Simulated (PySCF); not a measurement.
Gas-phase reaction: 3 C2H4 → 2 C2H2 (acetylene) + 2 CH4

Method: PySCF energies (xtb for GFN2) plus ideal-gas RRHO corrections (1 bar). The comparison is the NASA 1993 polynomial table, which mixes measured and estimated data. † marks an energy on the PBE0/def2-TZVP geometry and frequencies; other levels use their own. All species are closed-shell singlets. B3LYP is the form with VWN-RPA correlation.

Levels: a) B3LYP/def2-TZVP†; b) LDA/def2-TZVP†; c) GFN2-xTB.

Order the levels by the distance of their ΔH°(298 K) from the table for this reaction, closest first.

a (+9 kJ), c (-29 kJ), b (+58 kJ)

The table gives 150 kJ. The order holds for this reaction alone, and for the 1993 entries, some of which have been revised since.
